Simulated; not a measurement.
Species: C₂H₄OS, charge 0, singlet. C2H4OS (2-sulfanylacetaldehyde, SMILES O=CCS).
B3LYP-D3(BJ)/def2-TZVP minimum from the program:
```xyz
8

O     -2.1687     0.1117    -0.3477
C     -1.2028    -0.0459     0.3491
C      0.0754     0.7419     0.2119
S      1.4625    -0.3796    -0.2047
H     -1.1882    -0.8196     1.1448
H      0.3035     1.2794     1.1332
H     -0.0157     1.4517    -0.6081
H      1.6150    -0.9086     1.0208
```
Charge 0, spin multiplicity 1.

Total energies in hartree. Open shells are spin-unrestricted; no spin-orbit coupling. Cores are frozen in correlated methods. No relativity. For partners of very few electrons the exact lower level stands in for a higher one.

```tsv
species	HF/cc-pV(T+d)Z	CCSD(T)/cc-pV(T+d)Z	HF/cc-pV(Q+d)Z	CCSD(T)/cc-pV(Q+d)Z	CCSD(T)/cc-pV(D+d)Z	CCSDT(Q)/cc-pV(D+d)Z
1: C2H4OS (2-sulfanylacetaldehyde, SMILES O=CCS)	-550.51841	-551.32140	-550.53332	-551.38650	-551.10465	-551.10735
2: O (triplet)	-74.81176	-74.97396	-74.81729	-74.99357	-74.90995	-74.91013
3: C (triplet)	-37.69157	-37.78076	-37.69331	-37.78654	-37.76038	-37.76071
4: S (triplet)	-397.50938	-397.65444	-397.51264	-397.66785	-397.60412	-397.60456
5: H (doublet)	-0.49981	-0.49981	-0.49995	-0.49995	-0.49928	-0.49928
```

Task: Work out the atomisation energy (electronic, to ground-state atoms) in kcal/mol: take Hartree-Fock from cc-pV(Q+d)Z, extrapolate the CCSD(T) correlation energy as X^-3 (X = 3, 4), and add CCSDT(Q) - CCSD(T) in cc-pV(D+d)Z. 1 hartree = 627.51 kcal/mol.

Result: 
Species 1: correlation (64·(-0.85318) - 27·(-0.80299))/37 = -0.88981; step -0.00270; E1 = -550.53332 + (-0.88981) + (-0.00270) = -551.42583
Species 2: correlation (64·(-0.17628) - 27·(-0.16220))/37 = -0.18655; step -0.00018; E2 = -74.81729 + (-0.18655) + (-0.00018) = -75.00402
Species 3: correlation (64·(-0.09323) - 27·(-0.08919))/37 = -0.09618; step -0.00033; E3 = -37.69331 + (-0.09618) + (-0.00033) = -37.78982
Species 4: correlation (64·(-0.15521) - 27·(-0.14506))/37 = -0.16262; step -0.00044; E4 = -397.51264 + (-0.16262) + (-0.00044) = -397.67570
Species 5: correlation (64·(0.00000) - 27·(0.00000))/37 = 0.00000; step +0.00000; E5 = -0.49995 + (0.00000) + (+0.00000) = -0.49995
-1·E1 +1·E2 +2·E3 +1·E4 +4·E5 = 1.16667 hartree = 732.1 kcal/mol.
